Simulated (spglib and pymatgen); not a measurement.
```cif
data_Au2Hg2Mg8
_chemical_formula_sum 'Mg8 Hg2 Au2'
_space_group_name_H-M_alt 'Pmc21'
_space_group_IT_number 26
_space_group_name_Hall 'P 2c -2'
_cell_length_a 4.53309
_cell_length_b 8.63782
_cell_length_c 6.08612
_cell_angle_alpha 90.000
_cell_angle_beta 90.000
_cell_angle_gamma 90.000
loop_
_atom_site_label
_atom_site_type_symbol
_atom_site_symmetry_multiplicity
_atom_site_Wyckoff_symbol
_atom_site_fract_x
_atom_site_fract_y
_atom_site_fract_z
_atom_site_occupancy
Mg1 Mg 2 b 0.50000 0.44961 0.04980 1
Mg2 Mg 2 a 0.00000 0.04160 0.96138 1
Mg3 Mg 2 b 0.50000 0.18048 0.66971 1
Mg4 Mg 2 a 0.00000 0.30253 0.31829 1
Hg1 Hg 2 a 0.00000 0.63248 0.27975 1
Au1 Au 2 b 0.50000 0.13356 0.22107 1
```

Task: Decompose the zone-centre vibrations into irreducible representations and say which are IR or Raman active.

Result: Point group mm2, 12 atoms in the primitive cell, 36 modes. Γ = 12A1 + 6A2 + 6B1 + 12B2. Acoustic: A1 + B1 + B2. IR active: 11A1 + 5B1 + 11B2. Raman active: 11A1 + 6A2 + 5B1 + 11B2. Silent: none. (Labels as in phonopy's character tables, standard setting.)

The structure is the DFT-relaxed one (GGA, GGA+U or r2SCAN) of Materials Project entry mp-1222164. (spglib and pymatgen; tolerance 0.01 Å.)
